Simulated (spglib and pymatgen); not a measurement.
```cif
data_As4Co4La2
_chemical_formula_sum 'La2 Co4 As4'
_space_group_name_H-M_alt 'I4/mmm'
_space_group_IT_number 139
_space_group_name_Hall '-I 4 2'
_cell_length_a 4.08669
_cell_length_b 4.08669
_cell_length_c 10.28897
_cell_angle_alpha 90.000
_cell_angle_beta 90.000
_cell_angle_gamma 90.000
loop_
_atom_site_label
_atom_site_type_symbol
_atom_site_symmetry_multiplicity
_atom_site_Wyckoff_symbol
_atom_site_fract_x
_atom_site_fract_y
_atom_site_fract_z
_atom_site_occupancy
La1 La 2 a 0.00000 0.00000 0.00000 1
Co1 Co 4 d 0.00000 0.50000 0.25000 1
As1 As 4 e 0.00000 0.00000 0.35954 1
```

Question: What layers does a cut along (100) meet, and what is the surface unit cell?

Answer: Surface mesh 4.087 Å × 10.289 Å, angle 90.0°, area 42.05 Å². The stacking repeats (up to a lateral shift) every 2.043 Å. Layers (atoms within 0.1 Å grouped), per mesh:

```tsv
layer	height (Å)	atoms	gap to next (Å)
1	0.00	As2 Co2 La	2.04
```

Structure: Materials Project mp-569674, relaxed with DFT. By spglib and pymatgen, symprec 0.01 Å.
